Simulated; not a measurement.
Input and output of a relaxation of the atoms for the (111) slab of V (cut from a parent of space group no. 229; 6 atoms in the cell).

Method of the run: PBE (plane waves, PAW).

```xyz
6
Lattice="4.2178 0.0000 0.0000 2.1089 3.6527 0.0000 0.0000 0.0000 20.3047" Properties=species:S:1:pos:R:3 pbc="T T T"
V      4.7227     2.6925     8.7872
V      2.6107     1.5181     7.9443
V      2.5777     1.5772    10.6118
V      0.5665     0.3137     9.7178
V      0.5744     0.2827    12.3712
V      4.7646     2.7476    11.4818
```

Reference input (self-consistent single point, DFT, PBE, plane waves, default PAW files): kpoints.mp_grid.grid = 5 5 1; hamiltonian.xc = pbe; hamiltonian.pseudopotentials = {kind: paw} (the program's default PAW files); scf.occupations.method = cold; scf.occupations.width = 0.0073 Ry. This run's input differs from it in these lines:

```diff
@@ -20,2 +20,3 @@
   occupations: { method: cold, width: 0.0073 Ry }
+relax: {}
 output:
```

Log, with long lists cut:

```
   [... SCF lines of the steps left out ...]
relax step   1: F+E_penalty+E_count = -17468.45851237 eV  Δ(F+E_penalty+E_count) = +0.000e0 eV  max|allowed force component| = 1.375e0 eV/Å  Δτ_max = 0.0000 Å  (8 SCF iters, dr2 threshold 2.50e-6 eV, accepted)
relax step   2: F+E_penalty+E_count = -17469.04914253 eV  Δ(F+E_penalty+E_count) = -5.906e-1 eV  max|allowed force component| = 6.411e-1 eV/Å  Δτ_max = 0.1951 Å  (10 SCF iters, dr2 threshold 1.00e-4 eV, accepted)
relax step   3: F+E_penalty+E_count = -17469.17781091 eV  Δ(F+E_penalty+E_count) = -1.287e-1 eV  max|allowed force component| = 2.396e-1 eV/Å  Δτ_max = 0.1357 Å  (9 SCF iters, dr2 threshold 2.57e-5 eV, accepted)
relax step   4: F+E_penalty+E_count = -17469.18636534 eV  Δ(F+E_penalty+E_count) = -8.554e-3 eV  max|allowed force component| = 5.341e-2 eV/Å  Δτ_max = 0.0216 Å  (7 SCF iters, dr2 threshold 8.02e-6 eV, accepted)
relax step   5: F+E_penalty+E_count = -17469.18684341 eV  Δ(F+E_penalty+E_count) = -4.781e-4 eV  max|allowed force component| = 3.250e-2 eV/Å  Δτ_max = 0.0106 Å  (8 SCF iters, dr2 threshold 1.78e-7 eV, accepted)
relax step   6: F+E_penalty+E_count = -17469.18692523 eV  Δ(F+E_penalty+E_count) = -8.182e-5 eV  max|allowed force component| = 1.794e-3 eV/Å  Δτ_max = 0.0020 Å  (7 SCF iters, accepted)
Stability not checked (fill_not_monotonic)
Free energy (F): -17469.186925 eV
Internal energy: -17469.169201 eV  (E = F + TS)
E sigma→0 (E₀):  -17469.181017 eV
Entropy (-TS):   -0.017725 eV (-2.954 meV/atom)
Fermi energy:    1.823228 eV
--- Forces (eV/Å), atoms counted from 1 ---
  atom   1  V     -0.00010050     0.00004686     0.00173863
  atom   2  V      0.00023306     0.00000330     0.00047676
  atom   3  V     -0.00000924    -0.00007845    -0.00047491
  atom   4  V     -0.00010924    -0.00006972     0.00110640
  atom   5  V     -0.00002096     0.00008154    -0.00121036
  atom   6  V      0.00000685     0.00001625    -0.00182543
   [... lines left out ...]
    - { symbol: V, position: [0.41666737813837645, 0.4166694750655585, 0.5225281464331265] }
    - { symbol: V, position: [0.08333535179050688, 0.08333618823724466, 0.4774689119661303] }
    - { symbol: V, position: [0.08334476206606631, 0.0833267460229661, 0.5938979073375034] }
    - { symbol: V, position: [0.7500030291327755, 0.7499993716573082, 0.5576862778648604] }
```

The run converged. 

Summary of the result:
```
Quantity                                                 Result
-----------------------------------------------  --------------
Free energy E − TS (on the zero of these files)  -17469.1869 eV
Fermi level (on the code's own zero)                    1.82 eV
Pressure averaged over the cell with its vacuum       -0.28 GPa
Largest force (vector length)                        0.002 eV/Å
Relaxation steps                                              6
```

The starting cell comes from a database of computed structures (which also holds hypothetical and non-ambient phases and stackings), without a prior relaxation at this level. The slab is cut from that crystal, and its faces start unrelaxed. Its atoms were displaced at random. Spin polarisation is off.

Cost on one core of a shared machine: roughly 60 s.

Keys are those of the program.
